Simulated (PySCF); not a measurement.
Gas-phase reaction: 4 GeH2Cl2 → Ge2H6 + H2 + 2 GeCl4

Computed with PySCF and rigid-rotor harmonic-oscillator thermochemistry at 1 bar. † marks an energy on the PBE0/def2-TZVP geometry and frequencies; other levels use their own. MP2 freezes the core. 6-31G* has spherical d functions here. All species are closed-shell singlets. Ge: all electrons, no relativistic terms. MP2 isn't extrapolated to the basis-set limit.

MP2/def2-TZVPP† gives ΔH°(298 K) = -13 kJ.

**Question.** What do HF/def2-TZVP†, HF/6-31G*, BLYP/def2-TZVP† give?

**Answer.** HF/def2-TZVP†: 58 kJ; HF/6-31G*: 68 kJ; BLYP/def2-TZVP†: 15 kJ. For scale, ΔH°(298 K) is -13 kJ at this level, 1 kJ at ωB97M-V/def2-TZVP†, and runs from -14 to 68 kJ over the 19 levels computed.
